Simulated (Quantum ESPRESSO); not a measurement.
# How far to go with the SCF threshold: NaF (I4mm, 2 atoms in the cell)

```yaml
crystal:
  lattice:
    - [1.64186, -1.64186, 2.32194]
    - [1.64186, 1.64186, 2.32194]
    - [-1.64186, -1.64186, 2.32194]
  atoms:
    - { symbol: Na, position: [0.02153, 0.98923, 0.98923] }
    - { symbol: F, position: [0.00000, 0.50000, 0.50000] }
```

Method: PBE, PseudoDojo standard norm-conserving (PBE) pseudopotentials (plane waves; Quantum ESPRESSO).

Base settings: ecutwfc = 90 Ry; occupations = smearing; smearing = fermi-dirac; degauss = 0.000734986 Ry; potentials = {Na: Na.upf, F: F.upf}; K_POINTS = automatic 8 8 8 0 0 0; conv_thr = 1e-10 Ry; mixing_beta = 0.4.

The mesh stays at the base's, so the ladder's end is converged at best in this setting alone.

Only quantities that move along the ladder and can be compared are tabulated.

The count of work is k-points × plane waves × bands × iterations; it is no time. 

The starting cell has typed, rounded lattice constants, without a prior relaxation at this level. Its lattice was rescaled by up to half a per cent. One atom was moved a little off its site on purpose.

| conv_thr | free energy less the last step's (meV/atom) | pressure (GPa) | largest difference of a force vector from the last step's (eV/Å) | gap on the mesh (eV) | count of work / last |
|---|---|---|---|---|---|
| 0.0073 Ry | 1.65 | -2.27 | 0.018 | 6.236 | 0.23 |
| 0.00073 Ry | 0.28 | 4.74 | 0.016 | 6.316 | 0.31 |
| 7.3e-05 Ry | 0.11 | 0.49 | 0.001 | 6.268 | 0.38 |
| 7.3e-06 Ry | 0.00 | 1.64 | 0.000 | 6.301 | 0.54 |
| 7.3e-07 Ry | 0.00 | 1.64 | 0.000 | 6.301 | 0.54 |
| 7.3e-08 Ry | 0.00 | 1.76 | 0.000 | 6.305 | 0.62 |
| 7.3e-09 Ry | 0.00 | 1.78 | 0.000 | 6.305 | 0.69 |
| 7.3e-10 Ry | 0.00 | 1.78 | 0.000 | 6.305 | 0.69 |
| 1e-10 Ry | 0.00 | 1.79 | 0.000 | 6.305 | 0.85 |
| 7.3e-12 Ry | 0.00 | 1.79 | 0.000 | 6.305 | 0.85 |
| 7.3e-14 Ry | 0.00 | 1.79 | 0.000 | 6.305 | 1.0 |

Coarsest conv_thr that holds the pressure within 0.2 GPa of the last step, with all finer ones: 7.3e-06 Ry; the step before is off by 1.3 GPa.

Coarsest conv_thr that holds the gap on the mesh within 0.05 eV of the last step, with all finer ones: 0.00073 Ry, at 0.31 of the last step's count of work; the step before is off by 0.069 eV.

Coarsest conv_thr that holds the forces within 0.01 eV/Å of the last step, with all finer ones: 7.3e-05 Ry, at 0.38 of the last step's count of work; the step before is off by 0.016 eV/Å.
